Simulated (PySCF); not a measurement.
Gas-phase reaction: 4 CHCl + C4H8 (isobutene) = 4 C2H3Cl

Method: PySCF energies plus ideal-gas RRHO corrections (1 bar). † marks an energy on the PBE0/def2-TZVP geometry and frequencies; other levels use their own. MP2 freezes the core. All species are closed-shell singlets. B3LYP is the form with VWN-RPA correlation. MP2 isn't extrapolated to the basis-set limit; its ΔH°(298 K) is -1285.6 kJ in def2-SVP and -1255.8 kJ in def2-TZVPP. The harmonic model lacks anharmonicity and excited electronic states, which grow with temperature; levels with a mode under 35 cm⁻¹ are left out. Internal rotation in C4H8 (isobutene) is treated as a harmonic vibration of one conformer, which makes the entropy rough.

```json
[
 {"level": "B3LYP/def2-TZVP†", "ΔE electronic, kJ": "-1207", "ΔH°(298 K), kJ": "-1170", "ΔS°(298 K), J/K": "-175", "ΔG°(800 K), kJ": "-1028"},
 {"level": "MP2/def2-TZVPP†", "ΔE electronic, kJ": "-1293", "ΔH°(298 K), kJ": "-1256", "ΔS°(298 K), J/K": "-175", "ΔG°(800 K), kJ": "-1113"},
 {"level": "PBE/def2-SVP", "ΔE electronic, kJ": "-1277", "ΔH°(298 K), kJ": "-1242", "ΔS°(298 K), J/K": "-175", "ΔG°(800 K), kJ": "-1100"},
 {"level": "PBE0/def2-QZVP†", "ΔE electronic, kJ": "-1249", "ΔH°(298 K), kJ": "-1213", "ΔS°(298 K), J/K": "-175", "ΔG°(800 K), kJ": "-1070"},
 {"level": "LDA/def2-TZVP†", "ΔE electronic, kJ": "-1346", "ΔH°(298 K), kJ": "-1309", "ΔS°(298 K), J/K": "-175", "ΔG°(800 K), kJ": "-1166"},
 {"level": "ωB97M-V/def2-TZVP†", "ΔE electronic, kJ": "-1200", "ΔH°(298 K), kJ": "-1164", "ΔS°(298 K), J/K": "-175", "ΔG°(800 K), kJ": "-1021"}
]
```
ΔH° is lowest at LDA/def2-TZVP† and highest at ωB97M-V/def2-TZVP†. No reference value is set beside these.
